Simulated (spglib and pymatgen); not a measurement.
Simulated powder pattern, Co Kα, λ = 1.79026 Å (kinematic, ideal powder, no thermal factors, no anomalous dispersion; the 14 strongest lines at most, above 1 %, up to 2θ = 90°):

```json
[
 {"2θ (°)": "14.56", "I/Imax (%)": "100"},
 {"2θ (°)": "18.42", "I/Imax (%)": "73"},
 {"2θ (°)": "19.49", "I/Imax (%)": "14"},
 {"2θ (°)": "22.67", "I/Imax (%)": "33"},
 {"2θ (°)": "29.26", "I/Imax (%)": "15"},
 {"2θ (°)": "35.57", "I/Imax (%)": "38"},
 {"2θ (°)": "38.74", "I/Imax (%)": "20"},
 {"2θ (°)": "39.57", "I/Imax (%)": "15"},
 {"2θ (°)": "42.12", "I/Imax (%)": "26"},
 {"2θ (°)": "47.41", "I/Imax (%)": "19"},
 {"2θ (°)": "48.52", "I/Imax (%)": "23"},
 {"2θ (°)": "48.65", "I/Imax (%)": "24"},
 {"2θ (°)": "54.03", "I/Imax (%)": "17"},
 {"2θ (°)": "55.80", "I/Imax (%)": "29"}
]
```

Which structure gives this pattern?
A. Eu2ReO5, P4/n, origin choice 1 (No. 85), a = b = 8.7796 Å, c = 5.9803 Å, α = β = γ = 90.00°
B. Eu2Re6S11, R-3c, hexagonal axes (No. 167), a = b = 9.1094 Å, c = 31.7361 Å, α = β = 90.00°, γ = 120.00°
C. CaEuS2, P4/mmm (No. 123), a = b = 4.1040 Å, c = 5.8158 Å, α = β = γ = 90.00°
D. Eu2SeS, R-3m, hexagonal axes (No. 166), a = b = 4.2490 Å, c = 20.8423 Å, α = β = 90.00°, γ = 120.00°

B, Eu2Re6S11, R-3c, hexagonal axes (No. 167), a = b = 9.1094 Å, c = 31.7361 Å, α = β = 90.00°, γ = 120.00°

Other candidates: Eu2ReO5, DFT-relaxed, Materials Project mp-20209; Eu2SeS, DFT-relaxed, Materials Project mp-1225299; CaEuS2, DFT-relaxed, Materials Project mp-1227176.

Coordinates from mp-572604 of the Materials Project (computed, not measured). By spglib and pymatgen, symprec 0.01 Å.
